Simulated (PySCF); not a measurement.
Gas-phase reaction: ZrCl3OH + HOCl = ZrCl4.H2O + O

Method: PySCF energies plus ideal-gas RRHO corrections (1 bar). † marks an energy on the PBE0/def2-TZVP geometry and frequencies; other levels use their own. MP2 and CCSD(T) freeze the core. Open shells (unrestricted): O (multiplicity 3); the rest are closed-shell singlets. Spin-orbit splitting is ignored; it lowers the true energy and changes the entropy of O. B3LYP is the form with VWN-RPA correlation. Zr: scalar-relativistic def2 core potential, no spin-orbit coupling. Adducts (ZrCl4.H2O) have no counterpoise correction, and HF, PBE, BLYP, B3LYP and PBE0 lack dispersion. ZrCl3OH, ZrCl4.H2O: computed as isolated molecules; such fragments, hydroxides, amides, oligomers or adducts are transient or little studied in the gas. MP2 isn't extrapolated to the basis-set limit. CCSD(T) isn't extrapolated to the basis-set limit.

```csv
level,"ΔH°(298 K), kJ"
B3LYP/def2-TZVP†,[?]
BLYP/def2-TZVP†,209
CCSD(T)/def2-SVP†,90
HF/def2-TZVP†,-60
M06-2X/def2-TZVP†,151
MP2/def2-SVP†,[?]
MP2/def2-TZVPP†,[?]
PBE0/def2-SVP†,129
PBE0/def2-TZVP,162
r2SCAN/def2-TZVP†,[?]
ωB97M-V/def2-TZVP†,160
```

**Question.** Fill in the missing entries.

**Answer.** 
- B3LYP/def2-TZVP†, ΔH°(298 K), kJ: 174
- MP2/def2-SVP†, ΔH°(298 K), kJ: 108
- MP2/def2-TZVPP†, ΔH°(298 K), kJ: 155
- r2SCAN/def2-TZVP†, ΔH°(298 K), kJ: 158
